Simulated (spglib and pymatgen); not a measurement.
## NdSi₃Ru in I4mm

Space group I4mm (No. 107); a = 4.217 Å, b = 4.217 Å, c = 9.923 Å, α = 90.00°, β = 90.00°, γ = 90.00°

| atom | site | symmetry | x | y | z |
|---|---|---|---|---|---|
| Nd | 2a | 4mm | 0.0000 | 0.0000 | 0.9984 |
| Si | 2a | 4mm | 0.0000 | 0.0000 | 0.4189 |
| Si | 4b | 2mm. | 0.0000 | 0.5000 | 0.2607 |
| Ru | 2a | 4mm | 0.0000 | 0.0000 | 0.6553 |

### Question
Describe the stacking of atomic layers parallel to (110) and the surface mesh of an ideal cut.

### Answer
Surface mesh 5.789 Å × 5.789 Å, angle 118.0°, area 29.59 Å². The stacking repeats (up to a lateral shift) every 2.982 Å. Layers (atoms within 0.1 Å grouped), per mesh:

```csv
layer,height (Å),atoms,gap to next (Å)
1,0.00,Si2,1.49
2,1.49,Nd Ru Si,1.49
```

The structure is the DFT-relaxed one (GGA, GGA+U or r2SCAN) of Materials Project entry mp-1069041. Analysis: spglib and pymatgen, 0.01 Å.
